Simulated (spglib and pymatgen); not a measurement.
Space group R-3, hexagonal axes (No. 148); a = b = 4.8810 Å, c = 15.9520 Å, α = β = 90.00°, γ = 120.00°

```
atom  site  symmetry       x       y       z
----  ----  --------  ------  ------  ------
Tm      3a       -3.  0.0000  0.0000  0.0000
Sc      3b       -3.  0.0000  0.0000  0.5000
B       6c        3.  0.0000  0.0000  0.2463
O      18f         1  0.3897  0.0421  0.0859
```

All O atoms are moved by 0.15 Å along [111], the rest is kept.

**Question.** What space group results, and how do the sites split?

**Answer.** Triclinic, point group 1 (order 1, from 6), Pearson symbol aP10. Sites in one of the equivalent settings:

Space group P1 (No. 1); a = 4.8810 Å, b = 4.8810 Å, c = 6.0179 Å, α = 66.08°, β = 66.08°, γ = 60.00°

```json
[
 {"atom": "Tm", "site": "1a", "symmetry": "1", "x": "0.0000", "y": "0.0000", "z": "0.0000"},
 {"atom": "Sc", "site": "1a", "symmetry": "1", "x": "0.5000", "y": "0.5000", "z": "0.5000"},
 {"atom": "B", "site": "1a", "symmetry": "1", "x": "0.7537", "y": "0.7537", "z": "0.7388"},
 {"atom": "B", "site": "1a", "symmetry": "1", "x": "0.2463", "y": "0.2463", "z": "0.2612"},
 {"atom": "O", "site": "1a", "symmetry": "1", "x": "0.7563", "y": "0.4756", "z": "0.7153"},
 {"atom": "O", "site": "1a", "symmetry": "1", "x": "0.2797", "y": "0.5244", "z": "0.2307"},
 {"atom": "O", "site": "1a", "symmetry": "1", "x": "0.4936", "y": "0.0438", "z": "0.7153"},
 {"atom": "O", "site": "1a", "symmetry": "1", "x": "0.5424", "y": "0.9562", "z": "0.2307"},
 {"atom": "O", "site": "1a", "symmetry": "1", "x": "0.0618", "y": "0.7383", "z": "0.7153"},
 {"atom": "O", "site": "1a", "symmetry": "1", "x": "0.9742", "y": "0.2617", "z": "0.2307"}
]
```

The structure is the DFT-relaxed one (GGA, GGA+U or r2SCAN) of Materials Project entry mp-1216586. (spglib and pymatgen; tolerance 0.01 Å.)
